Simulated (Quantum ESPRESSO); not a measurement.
```
Cs2TlAsI6
1.0
    0.00000     6.20896     6.20896
    6.20896     0.00000     6.20896
    6.20896     6.20896     0.00000
Cs Tl As I
2 1 1 6
Direct
  0.75000   0.75000   0.75000
  0.25000   0.25000   0.25000
  0.50000   0.50000   0.50000
  0.00000   0.00000   0.00000
  0.76728   0.23272   0.23272
  0.23272   0.76728   0.76728
  0.23272   0.76728   0.23272
  0.76728   0.23272   0.76728
  0.23272   0.23272   0.76728
  0.76728   0.76728   0.23272
```
The geometry is a computed Materials Project entry, not a measured one. It is Cs2TlAsI6 in Fm-3m; whether this form has been observed was not checked. Stability against distortions was not tested.

A lattice sum over point charges, one formal value an element (Cs +1, Tl +1, As +3, I -1), with no Sternheimer factor, costs far less than a self-consistent run. Taken along the main axis of each site's self-consistent tensor, it gives:

```tsv
site	V along that axis, point charges (a.u.)
I (atoms 5, 6, 7, 8, 9, 10)	0.032
```

**Question.** How do the values of a PBE PAW density (pw.x of a modified build of Quantum ESPRESSO, JTH datasets) with the all-electron reconstruction of Petrilli and co-workers compare?

**Answer.** 
| site | Vzz, PAW (a.u.) | PAW over point charges |
|---|---|---|
| I | 5.427 | 170 |
  Cores are frozen. I had no test against all-electron runs. Spin–orbit coupling is left out, a limit on I.
